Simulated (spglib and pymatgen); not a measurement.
Simulated powder pattern, Cu Kα1, λ = 1.54056 Å (kinematic, ideal powder, no thermal factors, no anomalous dispersion; the 14 strongest lines at most, above 1 %, up to 2θ = 90°):

```json
[
 {"2θ (°)": "18.18", "I/Imax (%)": "38"},
 {"2θ (°)": "20.00", "I/Imax (%)": "41"},
 {"2θ (°)": "23.19", "I/Imax (%)": "57"},
 {"2θ (°)": "24.52", "I/Imax (%)": "100"},
 {"2θ (°)": "24.60", "I/Imax (%)": "51"},
 {"2θ (°)": "25.80", "I/Imax (%)": "33"},
 {"2θ (°)": "26.00", "I/Imax (%)": "44"},
 {"2θ (°)": "32.95", "I/Imax (%)": "26"},
 {"2θ (°)": "38.04", "I/Imax (%)": "14"},
 {"2θ (°)": "42.31", "I/Imax (%)": "16"},
 {"2θ (°)": "42.45", "I/Imax (%)": "21"},
 {"2θ (°)": "44.68", "I/Imax (%)": "16"},
 {"2θ (°)": "44.82", "I/Imax (%)": "26"},
 {"2θ (°)": "45.87", "I/Imax (%)": "16"}
]
```

### Question
Pick the candidate that matches the pattern.
A. K, P6₃/mmc (No. 194), a = b = 4.7624 Å, c = 7.8300 Å, α = β = 90.00°, γ = 120.00°
B. K, Pnma (No. 62), a = 10.8172 Å, b = 5.4319 Å, c = 10.9220 Å, α = β = γ = 90.00°
C. K, R-3m, hexagonal axes (No. 166), a = b = 4.7864 Å, c = 34.9157 Å, α = β = 90.00°, γ = 120.00°
D. K, Cmcm (No. 63), a = 4.8759 Å, b = 8.0952 Å, c = 7.8118 Å, α = β = γ = 90.00°

### Answer
B, K, Pnma (No. 62), a = 10.8172 Å, b = 5.4319 Å, c = 10.9220 Å, α = β = γ = 90.00°

Other candidates: K, DFT-relaxed, Materials Project mp-1184755; K, DFT-relaxed, Materials Project mp-972981; K, DFT-relaxed, Materials Project mp-1184764.

The structure is the DFT-relaxed one (GGA, GGA+U or r2SCAN) of Materials Project entry mp-1080043. Worked out with spglib and pymatgen to 0.01 Å.
